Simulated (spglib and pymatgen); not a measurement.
Space group P2₁ (No. 4); a = 6.6186 Å, b = 6.6927 Å, c = 8.6962 Å, α = γ = 90.00°, β = 107.30°

```json
[
 {"atom": "K", "site": "2a", "symmetry": "1", "x": "0.2268", "y": "0.4739", "z": "0.4336"},
 {"atom": "La", "site": "2a", "symmetry": "1", "x": "0.2679", "y": "0.4896", "z": "0.9478"},
 {"atom": "Si", "site": "2a", "symmetry": "1", "x": "0.2851", "y": "0.9624", "z": "0.1854"},
 {"atom": "S", "site": "2a", "symmetry": "1", "x": "0.0924", "y": "0.9615", "z": "0.3382"},
 {"atom": "S", "site": "2a", "symmetry": "1", "x": "0.5099", "y": "0.7267", "z": "0.2322"},
 {"atom": "S", "site": "2a", "symmetry": "1", "x": "0.4771", "y": "0.2226", "z": "0.2183"},
 {"atom": "S", "site": "2a", "symmetry": "1", "x": "0.8963", "y": "0.4304", "z": "0.0612"}
]
```

**Question.** List all atoms of the conventional cell.

**Answer.** 14 atoms, in fractional coordinates:

```csv
atom,x,y,z
K,0.2268,0.4739,0.4336
K,0.7732,0.9739,0.5664
La,0.2679,0.4896,0.9478
La,0.7321,0.9896,0.0522
Si,0.2851,0.9624,0.1854
Si,0.7149,0.4624,0.8146
S,0.0924,0.9615,0.3382
S,0.9076,0.4615,0.6618
S,0.4901,0.2267,0.7678
S,0.5099,0.7267,0.2322
S,0.4771,0.2226,0.2183
S,0.5229,0.7226,0.7817
S,0.1037,0.9304,0.9388
S,0.8963,0.4304,0.0612
```

Coordinates from mp-861938 of the Materials Project (computed, not measured). By spglib and pymatgen, symprec 0.01 Å.
